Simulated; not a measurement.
**Na3Li3Mn2P2C2O14: paramagnetic NMR shifts**

Wanted: contact shifts and dipolar anisotropies of 7Li, 31P and 23Na in paramagnetic Na3Li3Mn2P2C2O14 at 320 K.

Method: DFT, PBEsol+U, plane-wave PAW, default files (PAW set soft_2), collinear spin, scalar-relativistic.

## 1. Set-up

The cell holds 26 atoms: 2 Mn, 2 P, 3 Na, 14 O, 2 C and 3 Li. Cell: a = 5.161 Å, b = 6.757 Å, c = 8.823 Å, α = 94.3°, β = 91.2°, γ = 90.9°.

The cell is a computed entry of the Materials Project; it need not be the form that is stable at ambient conditions. The atoms were relaxed beforehand at this level of theory at fixed cell, with all moments parallel.

## 2. Saturated spin state

With all Mn moments parallel, the spin density at each nucleus is that of the fully magnetised paramagnet. A Hubbard U holds the open shell closer to the ion than the plain functional does, which changes how much spin reaches the ligands.

input.yaml reads:

```yaml
crystal:
  lattice:
    - [5.1610547758, 0.0, 0.0]
    - [-0.1020617437, 6.7567287752, 0.0]
    - [-0.1815248625, -0.6705187019, 8.7954562129]
  atoms:
    - { symbol: Mn, position: [0.2187997977, 0.2363003315, 0.3479994168], spin: 5.0 }
    - { symbol: Mn, position: [0.7814015998, 0.7627178145, 0.6358389552], spin: 5.0 }
    - { symbol: P, position: [0.2872773025, 0.7516800686, 0.4180178237] }
    - { symbol: P, position: [0.7118911757, 0.2500575667, 0.572733117] }
    - { symbol: Na, position: [0.7529695238, 0.4837961209, 0.2431656233] }
    - { symbol: Na, position: [0.2464650108, 0.5273726763, 0.7617185271] }
    - { symbol: Na, position: [0.7180087493, 0.1679093321, 0.9175119611] }
    - { symbol: O, position: [0.6624853677, 0.7693282543, 0.1040529629] }
    - { symbol: O, position: [0.0178714448, 0.2378887092, 0.1032025879] }
    - { symbol: O, position: [0.4449350374, 0.232289057, 0.1321399955] }
    - { symbol: O, position: [0.182012238, 0.9109221019, 0.3134942204] }
    - { symbol: O, position: [0.1962683185, 0.5491107185, 0.3437615929] }
    - { symbol: O, position: [0.5895276633, 0.7660035533, 0.4243642722] }
    - { symbol: O, position: [0.8078826883, 0.2171465749, 0.4070056748] }
    - { symbol: O, position: [0.189262513, 0.7892571752, 0.5836095791] }
    - { symbol: O, position: [0.4090237596, 0.2384930044, 0.5676615544] }
    - { symbol: O, position: [0.8056221037, 0.4510215308, 0.6508382202] }
    - { symbol: O, position: [0.8196301033, 0.0845386778, 0.669307881] }
    - { symbol: O, position: [0.6062790324, 0.7745988774, 0.8536637097] }
    - { symbol: O, position: [1.0075489071, 0.7444759263, 0.9513769188] }
    - { symbol: O, position: [0.2697388558, 0.2339101967, 0.8970367114] }
    - { symbol: C, position: [0.2424724811, 0.2361161807, 0.0423004267] }
    - { symbol: C, position: [0.7627185301, 0.7607197128, 0.9698834442] }
    - { symbol: Li, position: [0.2803923013, 0.810059334, 0.1013063784] }
    - { symbol: Li, position: [0.7847122236, 0.9422670464, 0.2911260601] }
    - { symbol: Li, position: [0.2048022716, 0.0720184578, 0.6968833853] }
magnetization:
  spin_polarized: true
kpoints:
  mp_grid: { grid: [4, 3, 3] }
scf:
  lower_state_search: "off"
  occupations: { method: fermi_dirac, width: 0.02 }
hamiltonian:
  xc: pbesol
  hubbard: [{ species: Mn, l: d, u_eff: 3.9 }]
output:
  efg:
    contact_densities: true
    quadrupole_moments_barn: { Mn: 0.33, Na: 0.104, O: -0.02558, Li: -0.0401 }
  forces: false
  write_density: true
  write_potential: true
  elf: true
  volumetric_format: npy
```

Command:

```
> dft run input.yaml --threads 8 --pin off --max-ram 16384MiB --backend cpu --events-out ev --progress --plain --runs-dir out
```

Numbers of over 12 decimals in the logs are rounded to 6 here.

Output:

```text
[a pick of lines, long numbers rounded; other set-up, energy and force rows are left out]
Functional definition: PBEsol
Crystal: 26 atoms, lattice volume = 306.714 Å³
Basis set: ecut = 420 eV, 6005 PW (Γ)
Symmetry: 1 space group operations
Magnetic group: BNS 1.1 (UNI 1), of the structure as read, at distance tolerance 6.7e-5 Å
k-points: 19 of 36 (time reversal used)
Functional: x = pbesol(κ = 0.804, μ = 0.123457), c = pbesol(β = 0.046)
SCF iter   1: F=—  HF=-22640.899419 eV  |F-HF|=—  |Δ(HF+E_count)|=         —  Δρ=2.57e-1 (↑8.17e-2 ↓2.57e-1)  dr2=4.38e2  dr2_m=2.69e1  M=3.928 μB ∫|m|=4.539 μB  β_m=0.30  ethr=3.10e-3  ⟨swp⟩=6.6  Hψ=18861  notcnv=0  defer=195
preconditioner: auto → Kerker (q_TF=auto, 2.468 Å⁻¹)  [metal: Δε(μ)=0.007 eV  Ē_g=14.830 eV  σ=0.020 eV  W_gap=0.09  n_scr=76 (ndim 8)  ℏωp=23.4 eV  f_vac=0.012  D(μ)=25.81/eV (n_scr^D=316)]
SCF iter   2: F=—  HF=-22621.444072 eV  |F-HF|=—  |Δ(HF+E_count)|=    1.95e1  Δρ=5.22e-2 (↑5.22e-2 ↓4.86e-2)  dr2=2.49e1  dr2_m=1.31e-1  M=10.000 μB ∫|m|=10.009 μB  β_m=0.30  ethr=3.10e-3  ⟨swp⟩=5.8  Hψ=11462  notcnv=0  defer=818
preconditioner: auto → Resta (q_TF=auto, 2.468 Å⁻¹)  ε∞=3.3  [insulator: Δε(μ)=2.800 eV  Ē_g=15.575 eV  σ=0.020 eV  W_gap=1.00  n_scr=76 (ndim 8)  ℏωp=23.4 eV  f_vac=0.009  D(μ)=0.00/eV (n_scr^D=0)  ε∞_Penn≈3.3]
SCF iter   3: F=—  HF=-22615.772530 eV  |F-HF|=—  |Δ(HF+E_count)|=    5.67e0  Δρ=2.88e-2 (↑2.72e-2 ↓2.88e-2)  dr2=8.13e0  dr2_m=6.90e-2  M=10.000 μB ∫|m|=10.007 μB  β_m=0.30  ethr=3.10e-3  ⟨swp⟩=3.8  Hψ=9013  notcnv=0  defer=810
SCF iter   4: F=—  HF=-22614.433846 eV  |F-HF|=—  |Δ(HF+E_count)|=    1.34e0  Δρ=1.87e-2 (↑1.67e-2 ↓1.87e-2)  dr2=3.27e0  dr2_m=6.87e-2  M=10.000 μB ∫|m|=10.008 μB  β_m=0.50  ethr=3.10e-3  ⟨swp⟩=2.8  Hψ=6462  notcnv=0  defer=808
SCF iter   5: F=—  HF=-22614.040219 eV  |F-HF|=—  |Δ(HF+E_count)|=   3.94e-1  Δρ=6.34e-3 (↑5.41e-3 ↓6.34e-3)  dr2=4.42e-1  dr2_m=9.24e-3  M=10.000 μB ∫|m|=10.015 μB  β_m=0.62  ethr=1.95e-3  ⟨swp⟩=3.6  Hψ=7748  notcnv=0  defer=815
SCF iter   6: F=—  HF=-22614.037940 eV  |F-HF|=—  |Δ(HF+E_count)|=   2.28e-3  Δρ=1.65e-3 (↑1.65e-3 ↓1.44e-3)  dr2=3.68e-2  dr2_m=2.53e-4  M=10.000 μB ∫|m|=10.017 μB  β_m=0.74  ethr=2.63e-4  ⟨swp⟩=3.9  Hψ=6895  notcnv=0  defer=815
SCF iter   7: F=—  HF=-22614.046949 eV  |F-HF|=—  |Δ(HF+E_count)|=   9.01e-3  Δρ=9.50e-4 (↑9.50e-4 ↓8.67e-4)  dr2=8.68e-3  dr2_m=5.59e-5  M=10.000 μB ∫|m|=10.016 μB  β_m=0.71  ethr=2.19e-5  ⟨swp⟩=4.1  Hψ=7312  notcnv=0  defer=815
SCF iter   8: F=—  HF=-22614.048563 eV  |F-HF|=—  |Δ(HF+E_count)|=   1.61e-3  Δρ=3.54e-4 (↑3.43e-4 ↓3.54e-4)  dr2=1.66e-3  dr2_m=1.05e-5  M=10.000 μB ∫|m|=10.016 μB  β_m=0.81  ethr=5.16e-6  ⟨swp⟩=2.4  Hψ=7314  notcnv=0  defer=815
SCF iter   9: F=—  HF=-22614.049821 eV  |F-HF|=—  |Δ(HF+E_count)|=   1.26e-3  Δρ=2.00e-4 (↑2.00e-4 ↓1.96e-4)  dr2=4.09e-4  dr2_m=4.15e-6  M=10.000 μB ∫|m|=10.016 μB  β_m=0.75  ethr=9.89e-7  ⟨swp⟩=2.9  Hψ=7032  notcnv=0  defer=815
SCF iter  10: F=—  HF=-22614.049952 eV  |F-HF|=—  |Δ(HF+E_count)|=   1.31e-4  Δρ=5.34e-5 (↑5.34e-5 ↓4.71e-5)  dr2=3.62e-5  dr2_m=1.69e-7  M=10.000 μB ∫|m|=10.016 μB  β_m=0.72  ethr=2.43e-7  ⟨swp⟩=2.8  Hψ=6839  notcnv=0  defer=814
SCF iter  11: F=—  HF=-22614.049922 eV  |F-HF|=—  |Δ(HF+E_count)|=   3.01e-5  Δρ=2.43e-5 (↑2.43e-5 ↓1.77e-5)  dr2=6.55e-6  dr2_m=1.39e-7  M=10.000 μB ∫|m|=10.016 μB  β_m=0.86  ethr=2.16e-8  ⟨swp⟩=2.8  Hψ=6779  notcnv=0  defer=814
SCF iter  12: F=—  HF=-22614.049930 eV  |F-HF|=—  |Δ(HF+E_count)|=   8.64e-6  Δρ=1.97e-5 (↑1.97e-5 ↓1.79e-5)  dr2=3.49e-6  dr2_m=3.96e-8  M=10.000 μB ∫|m|=10.016 μB  β_m=0.74  ethr=3.90e-9  ⟨swp⟩=2.9  Hψ=6832  notcnv=0  defer=814
SCF iter  13: F=—  HF=-22614.049930 eV  |F-HF|=—  |Δ(HF+E_count)|=   1.75e-7  Δρ=4.68e-6 (↑4.68e-6 ↓4.48e-6)  dr2=2.24e-7  dr2_m=4.02e-9  M=10.000 μB ∫|m|=10.016 μB  β_m=0.70  ethr=2.08e-9  ⟨swp⟩=2.3  Hψ=6225  notcnv=0  defer=814
SCF iter  14: F=-22614.049931 eV  HF=-22614.049931 eV  |F-HF|=1.28e-8  |Δ(HF+E_count)|=   1.10e-7  Δρ=1.67e-6 (↑1.67e-6 ↓1.44e-6)  dr2=2.65e-8  dr2_m=1.34e-9  M=10.000 μB ∫|m|=10.016 μB  ethr=5.95e-11  ⟨swp⟩=16.6  Hψ=23965  notcnv=0
SCF 1 converged in 14 iterations: F = -22614.049931 eV  dr2 = 2.65e-8
SCF converged after 14 iterations
Magnetization: 10.0000 μB (89.0000 up, 79.0000 down)
Absolute magnetization: 10.0163 μB (∫|ρ↑−ρ↓|, with the PAW one-centre terms)
Per-site moments (μB) at R_I (Å): [(4.191728, 0.875273), (4.147283, 0.864606), (0.00611981, 0.633131), (0.0059405, 0.636091), (0.000228241, 0.994244), (0.000354969, 0.987593), (0.00057613, 0.927813), (0.00198239, 0.535926), (0.013257, 0.531091), (0.012254, 0.536352), (0.016516, 0.645768), (0.018218, 0.633131), (0.020218, 0.643938), (0.020162, 0.641276), (0.019700, 0.643421), (0.016883, 0.644919), (0.019393, 0.636091), (0.018404, 0.642993), (0.010924, 0.537023), (0.00355607, 0.529114), (0.00233589, 0.532623), (0.0014446, 0.531091), (0.00213127, 0.529114), (0.000277354, 0.798260), (0.000266977, 0.829094), (0.000284391, 0.812952)]
Free energy (F): -22614.049931 eV
Fermi energy:    6.305477 eV
--- PAW observables at the nuclei: V_zz in 10²¹ V/m², potentials from the cell's mean, atoms counted from 1 ---
  atom   1  Mn V_zz =    +2.245953   η = 0.5576   by run symmetry: allowed   C_q = +17.9213 MHz
[...]
atom   8  O  V_zz =   +11.741665   η = 0.8952   by run symmetry: allowed   C_q = -7.2625 MHz
            electrostatic potential = -618.974014 V   contact ρ = 2142.321283 e/Å³   contact ρ_s (e/Å³): all electrons +0.023594, valence +0.028078
  atom   9  O  V_zz =   +10.724166   η = 0.8919   by run symmetry: allowed   C_q = -6.6331 MHz
            electrostatic potential = -619.152947 V   contact ρ = 2143.073461 e/Å³   contact ρ_s (e/Å³): all electrons +0.232816, valence +0.260407
  atom  10  O  V_zz =   +10.797304   η = 0.7651   by run symmetry: allowed   C_q = -6.6784 MHz
            electrostatic potential = -619.048191 V   contact ρ = 2143.213571 e/Å³   contact ρ_s (e/Å³): all electrons +0.258258, valence +0.282084
  atom  11  O  V_zz =    +8.564366   η = 0.0861   by run symmetry: allowed   C_q = -5.2972 MHz
            electrostatic potential = -618.971646 V   contact ρ = 2142.318871 e/Å³   contact ρ_s (e/Å³): all electrons +0.397019, valence +0.419643
  atom  12  O  V_zz =    +8.881955   η = 0.0815   by run symmetry: allowed   C_q = -5.4937 MHz
            electrostatic potential = -619.316482 V   contact ρ = 2142.481083 e/Å³   contact ρ_s (e/Å³): all electrons +0.461567, valence +0.485224
  atom  13  O  V_zz =    +8.609177   η = 0.2969   by run symmetry: allowed   C_q = -5.3250 MHz
            electrostatic potential = -619.005980 V   contact ρ = 2142.283933 e/Å³   contact ρ_s (e/Å³): all electrons +0.323046, valence +0.357031
  atom  14  O  V_zz =    +8.184290   η = 0.2451   by run symmetry: allowed   C_q = -5.0622 MHz
            electrostatic potential = -619.190424 V   contact ρ = 2142.578067 e/Å³   contact ρ_s (e/Å³): all electrons +0.394175, valence +0.424975
  atom  15  O  V_zz =    +8.560680   η = 0.2528   by run symmetry: allowed   C_q = -5.2950 MHz
            electrostatic potential = -618.954953 V   contact ρ = 2142.508004 e/Å³   contact ρ_s (e/Å³): all electrons +0.362322, valence +0.393433
  atom  16  O  V_zz =    +8.520196   η = 0.3351   by run symmetry: allowed   C_q = -5.2699 MHz
            electrostatic potential = -619.103711 V   contact ρ = 2142.380556 e/Å³   contact ρ_s (e/Å³): all electrons +0.324650, valence +0.351194
  atom  17  O  V_zz =    +9.059350   η = 0.1201   by run symmetry: allowed   C_q = -5.6034 MHz
            electrostatic potential = -619.330648 V   contact ρ = 2142.472036 e/Å³   contact ρ_s (e/Å³): all electrons +0.444119, valence +0.471172
  atom  18  O  V_zz =    +8.870332   η = 0.1263   by run symmetry: allowed   C_q = -5.4865 MHz
            electrostatic potential = -619.183502 V   contact ρ = 2142.214979 e/Å³   contact ρ_s (e/Å³): all electrons +0.422864, valence +0.448527
  atom  19  O  V_zz =   +11.491217   η = 0.7441   by run symmetry: allowed   C_q = -7.1076 MHz
            electrostatic potential = -618.885412 V   contact ρ = 2142.879400 e/Å³   contact ρ_s (e/Å³): all electrons +0.291016, valence +0.310095
  atom  20  O  V_zz =   -11.435916   η = 0.9755   by run symmetry: allowed   C_q = +7.0734 MHz
            electrostatic potential = -619.041713 V   contact ρ = 2142.627777 e/Å³   contact ρ_s (e/Å³): all electrons +0.042397, valence +0.050457
  atom  21  O  V_zz =   +11.821158   η = 0.9332   by run symmetry: allowed   C_q = -7.3116 MHz
            electrostatic potential = -619.041817 V   contact ρ = 2142.257499 e/Å³   contact ρ_s (e/Å³): all electrons +0.011285, valence +0.017253
  atom  22  C  V_zz =    +2.575816   η = 0.0631   by run symmetry: allowed
            electrostatic potential = -408.176201 V   contact ρ = 860.106511 e/Å³   contact ρ_s (e/Å³): all electrons +0.017796, valence +0.020646
  atom  23  C  V_zz =    +2.526892   η = 0.1018   by run symmetry: allowed
            electrostatic potential = -408.053269 V   contact ρ = 860.063166 e/Å³   contact ρ_s (e/Å³): all electrons +0.032879, valence +0.036646
  atom  24  Li V_zz =    +0.338747   η = 0.6142   by run symmetry: allowed   C_q = -0.3285 MHz
            electrostatic potential = -166.980579 V   contact ρ = 92.976462 e/Å³   contact ρ_s (e/Å³): all electrons +0.001829, valence +0.001800
  atom  25  Li V_zz =    -0.147506   η = 0.8930   by run symmetry: allowed   C_q = +0.1430 MHz
            electrostatic potential = -167.156428 V   contact ρ = 92.935490 e/Å³   contact ρ_s (e/Å³): all electrons +0.001064, valence +0.001046
  atom  26  Li V_zz =    +0.149633   η = 0.1193   by run symmetry: allowed   C_q = -0.1451 MHz
            electrostatic potential = -167.188359 V   contact ρ = 92.954172 e/Å³   contact ρ_s (e/Å³): all electrons +0.001101, valence +0.001085
--- Band table (eV; the first three rows and the last of 38) ---
  k-point 0 ↑: bands = ["-75.4563", "-75.3212", "-45.2449", "-45.0844", "-45.0450", "-44.4161", "-44.3194", "-44.2826", "-44.2412", "-44.1922", "-44.1802", "-38.9111", "-38.7073", "-38.6966", "-17.6505", "-17.5866", "-17.3508", "-17.3407", "-17.3103", "-17.2288", "-17.2024", "-17.1566", "-17.1481", "-17.1401", "-17.0741", "-16.4271", "-16.2196", "-14.4348", "-14.3972", "-14.3476", "-14.1979", "-14.0216", "-13.9086",  [...]
  k-point 1 ↑: bands = ["-75.4563", "-75.3212", "-45.2449", "-45.0844", "-45.0450", "-44.4161", "-44.3194", "-44.2826", "-44.2412", "-44.1922", "-44.1802", "-38.9111", "-38.7073", "-38.6966", "-17.6512", "-17.5861", "-17.3510", "-17.3409", "-17.3120", "-17.2310", "-17.2025", "-17.1557", "-17.1472", "-17.1324", "-17.0762", "-16.4319", "-16.2198", "-14.4281", "-14.3972", "-14.3456", "-14.1979", "-14.0265", "-13.9101",  [...]
  k-point 2 ↑: bands = ["-75.4563", "-75.3212", "-45.2449", "-45.0844", "-45.0450", "-44.4161", "-44.3194", "-44.2826", "-44.2412", "-44.1922", "-44.1802", "-38.9111", "-38.7073", "-38.6966", "-17.6509", "-17.5880", "-17.3507", "-17.3405", "-17.3127", "-17.2246", "-17.2025", "-17.1569", "-17.1474", "-17.1313", "-17.0810", "-16.4001", "-16.2271", "-14.4302", "-14.3988", "-14.3527", "-14.1988", "-14.0126", "-13.9068",  [...]
  k-point 18 ↓: bands = ["-70.4668", "-70.3100", "-45.2444", "-45.0838", "-45.0446", "-39.5307", "-39.4184", "-39.3629", "-39.3283", "-39.2683", "-39.2442", "-38.9104", "-38.7068", "-38.6960", "-17.7025", "-17.5655", "-17.3464", "-17.3344", "-17.3214", "-17.2246", "-17.2004", "-17.1661", "-17.1472", "-17.1156", "-16.9726", "-16.3031", "-16.1584", "-14.4105", "-14.4000", "-14.3273", "-14.2247", "-13.9421", "-13.9180", [...]
Occupation matrices written to <dir>
```

Run time: 44 s. Hardware: 8 threads of Arm Neoverse V1, shared host; peak memory 2.3 GiB.

The cell holds 10.00 μB on 2 Mn, so S = 2.50. The contact field is B = (2μ₀/3) μB ρ_s, 7.769 T for 1 e/Å³, and A_iso = γB/(2πS) sums over all ions. The valence part leaves out the polarisation of the shells that the files keep in the core (H has none; for Li and Na most or all inner electrons count as valence):

```
 site  atom  atoms in cell                                                     links to Mn  field (T)  valence part (T)  A_iso (MHz)
Li(1)    24              1                                  1 Mn through links of 112° (1)     0.0142            0.0140       0.0940
Li(2)    25              1                      2 Mn through links of 88° (2) and 110° (1)    0.00827           0.00813       0.0547
Li(3)    26              1                2 Mn through links of 90 to 92° (2) and 109° (1)    0.00856           0.00843       0.0566
 P(1)     3              1    4 Mn through links of 119 to 122° (2), 128° (1) and 146° (1)       3.10              3.04         21.4
 P(2)     4              1    4 Mn through links of 117 to 123° (2), 131° (1) and 143° (1)       2.86              2.80         19.7
Na(1)     5              1       3 Mn through links of 79 to 85° (4), 92° (1) and 110° (1)    -0.0188           -0.0168      -0.0846
Na(2)     6              1       3 Mn through links of 79 to 85° (3), 93° (1) and 113° (1)    -0.0233           -0.0207       -0.105
Na(3)     7              1  3 Mn through links of 94° (1), 106° (1), 158° (1) and 169° (1)      0.162             0.160        0.729
 C(1)    22              1                             1 Mn through links of 90 to 95° (2)      0.138             0.160        0.592
 C(2)    23              1                                  1 Mn through links of 116° (1)      0.255             0.285         1.09
 O(1)     8              1                                              no Mn within 3.2 Å      0.183             0.218       -0.423
 O(2)     9              1                                        bonded to 1 Mn at 2.38 Å       1.81              2.02        -4.18
 O(3)    10              1                                        bonded to 1 Mn at 2.25 Å       2.01              2.19        -4.63
 O(4)    11              1                                        bonded to 1 Mn at 2.20 Å       3.08              3.26        -7.12
 O(5)    12              1                                        bonded to 1 Mn at 2.12 Å       3.59              3.77        -8.28
 O(6)    13              1                                        bonded to 1 Mn at 2.10 Å       2.51              2.77        -5.80
 O(7)    14              1                                        bonded to 1 Mn at 2.20 Å       3.06              3.30        -7.07
 O(8)    15              1                                        bonded to 1 Mn at 2.17 Å       2.82              3.06        -6.50
 O(9)    16              1                                        bonded to 1 Mn at 2.15 Å       2.52              2.73        -5.83
O(10)    17              1                                        bonded to 1 Mn at 2.13 Å       3.45              3.66        -7.97
O(11)    18              1                                        bonded to 1 Mn at 2.18 Å       3.29              3.48        -7.59
O(12)    19              1                                        bonded to 1 Mn at 2.14 Å       2.26              2.41        -5.22
O(13)    20              1                                            nearest Mn at 3.01 Å      0.329             0.392       -0.761
O(14)    21              1                                              no Mn within 3.2 Å     0.0877             0.134       -0.203
```

Spin density in the bc plane at fractional x = 0.219, with atoms of Mn and Na and O and C and Li within 0.2 Å of it.

Ten even steps from '0' (0.0 e/Å³) to '9' (7.6 e/Å³), each cell a mean:
```
0000000000000000000
0000000000000000000
0000000000000000000
0000000000000000000
0000000000000000000
0000000000000000000
0000000000000000000
0000000000000000000
0000000000000000000
0000000000000000000
0000000000000000000
0000000000000000000
0000000000000000000
0000100000000000000
0002541000000000000
0003971000000000000
0001420000000000000
0000000000000000000
0000000000000000000
0000000000000000000
0000000000000000000
0000000000000000000
0000000000000000000
0000000000000000000
```
Columns run along b (6.8 Å), rows up along c (8.8 Å). Atoms in or near the plane, at fractional coordinates: Mn at (0.24, 0.35), Na at (0.53, 0.76), O at (0.91, 0.31), O at (0.55, 0.34), O at (0.79, 0.58), C at (0.24, 0.04), Li at (0.07, 0.70).

(Continued in part 2 of 2.)

[Logs are printed without paths, hosts, clocks, repeated set-up lines and the standing remarks that a program may print on its own settings, such as how far it seeks lower states.]

[Hosts, paths, dates, database ids (printed as entryN), source tags and the programs' standing remarks are cut or masked in the printed files.]
